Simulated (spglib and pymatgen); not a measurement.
Simulated powder pattern, Cu Kα1, λ = 1.54056 Å (kinematic, ideal powder, no thermal factors, no anomalous dispersion; the 14 strongest lines at most, above 1 %, up to 2θ = 90°):

| 2θ (°) | I/Imax (%) |
|---|---|
| 24.15 | 100 |
| 30.24 | 34 |
| 30.31 | 29 |
| 30.96 | 20 |
| 32.50 | 31 |
| 33.15 | 24 |
| 37.56 | 15 |
| 39.07 | 41 |
| 39.12 | 36 |
| 39.65 | 25 |
| 40.90 | 39 |
| 41.44 | 31 |
| 45.16 | 20 |
| 49.48 | 22 |

### Question
Pick the candidate that matches the pattern.
A) V3ReB4, Pmm2 (No. 25), a = 2.9830 Å, b = 3.0525 Å, c = 8.1022 Å, α = β = γ = 90.00°
B) Dy2ReB6, Pbam (No. 55), a = 9.1647 Å, b = 11.5426 Å, c = 3.6815 Å, α = β = γ = 90.00°
C) DyAlB14, Imma (No. 74), a = 5.9124 Å, b = 10.4726 Å, c = 8.2540 Å, α = β = γ = 90.00°
D) CrRe5B2, Amm2 (No. 38), a = 7.2122 Å, b = 2.9094 Å, c = 9.3324 Å, α = β = γ = 90.00°

### Answer
B, Dy2ReB6, Pbam (No. 55), a = 9.1647 Å, b = 11.5426 Å, c = 3.6815 Å, α = β = γ = 90.00°

Other candidates: V3ReB4, DFT-relaxed, Materials Project mp-1216475; DyAlB14, DFT-relaxed, Materials Project mp-1201129; CrRe5B2, DFT-relaxed, Materials Project mp-1226226.

The structure is the DFT-relaxed one (GGA, GGA+U or r2SCAN) of Materials Project entry mp-1204645. By spglib and pymatgen, symprec 0.01 Å.
